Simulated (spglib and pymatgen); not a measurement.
Space group I4/mmm (No. 139); a = 4.3092 Å, b = 4.3092 Å, c = 10.1121 Å, α = 90.00°, β = 90.00°, γ = 90.00°

| atom | site | symmetry | x | y | z |
|---|---|---|---|---|---|
| Ca | 2a | 4/mmm | 0.0000 | 0.0000 | 0.0000 |
| Ge | 4e | 4mm | 0.0000 | 0.0000 | 0.3762 |
| Pd | 4d | -4m2 | 0.0000 | 0.5000 | 0.2500 |

### Question
List the strongest reflections for Cu Kα radiation (λ = 1.54184 Å).

### Answer
Simulated powder pattern, Cu Kα, λ = 1.54184 Å (kinematic, ideal powder, no thermal factors, no anomalous dispersion; the 30 strongest lines at most, above 1 %, up to 2θ = 90°):

```csv
2θ (°),I/Imax (%),hkl
17.54,58,(002)
22.43,17,(101)
33.76,32,(103)
34.36,100,(112)
35.51,4.1,(004)
41.93,69,(200)
45.78,19,(202)
46.69,64,(114)
48.06,4.9,(211)
49.81,11,(105)
54.44,3.1,(006)
54.88,15,(213)
56.08,3.7,(204)
60.80,22,(220)
63.03,14,(116)
63.81,6.8,(222)
67.09,8.8,(215)
71.01,5.5,(206)
71.38,3.3,(303)
71.74,21,(312)
72.43,1.6,(224)
75.16,5.7,(008)
79.99,25,(314)
81.01,1.1,(321)
82.34,2.4,(305)
86.02,3.3,(226)
86.38,4.0,(323)
```

Structure: Materials Project mp-16260, relaxed with DFT. By spglib and pymatgen, symprec 0.01 Å.
